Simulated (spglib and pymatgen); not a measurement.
Simulated powder pattern, Cu Kα, λ = 1.54184 Å (kinematic, ideal powder, no thermal factors, no anomalous dispersion; the 14 strongest lines at most, above 1 %, up to 2θ = 90°):

```json
[
 {"2θ (°)": "10.37", "I/Imax (%)": "22"},
 {"2θ (°)": "20.82", "I/Imax (%)": "59"},
 {"2θ (°)": "27.66", "I/Imax (%)": "34"},
 {"2θ (°)": "28.17", "I/Imax (%)": "40"},
 {"2θ (°)": "33.63", "I/Imax (%)": "17"},
 {"2θ (°)": "38.03", "I/Imax (%)": "47"},
 {"2θ (°)": "38.41", "I/Imax (%)": "100"},
 {"2θ (°)": "41.33", "I/Imax (%)": "18"},
 {"2θ (°)": "45.42", "I/Imax (%)": "33"},
 {"2θ (°)": "48.92", "I/Imax (%)": "35"},
 {"2θ (°)": "54.01", "I/Imax (%)": "12"},
 {"2θ (°)": "63.85", "I/Imax (%)": "17"},
 {"2θ (°)": "67.70", "I/Imax (%)": "11"},
 {"2θ (°)": "84.39", "I/Imax (%)": "20"}
]
```

**Question.** Which structure gives this pattern?
(A) Cs(NbS2)2, Pnnm (No. 58), a = 5.8386 Å, b = 17.4754 Å, c = 3.4692 Å, α = β = γ = 90.00°
(B) Cs(Nb3S4)2, P-3 (No. 147), a = b = 9.8513 Å, c = 3.4123 Å, α = β = 90.00°, γ = 120.00°
(C) CsBS2, Immm (No. 71), a = 4.5592 Å, b = 6.1879 Å, c = 17.8445 Å, α = β = γ = 90.00°
(D) Cs2Ni3S4, Fmmm (No. 69), a = 5.9751 Å, b = 10.1338 Å, c = 14.6924 Å, α = β = γ = 90.00°

**Answer.** B, Cs(Nb3S4)2, P-3 (No. 147), a = b = 9.8513 Å, c = 3.4123 Å, α = β = 90.00°, γ = 120.00°

Other candidates: Cs2Ni3S4, DFT-relaxed, Materials Project mp-1080141; CsBS2, DFT-relaxed, Materials Project mp-1228848; Cs(NbS2)2, DFT-relaxed, Materials Project mp-1229211.

The structure is the DFT-relaxed one (GGA, GGA+U or r2SCAN) of Materials Project entry mp-1229220. By spglib and pymatgen, symprec 0.01 Å.
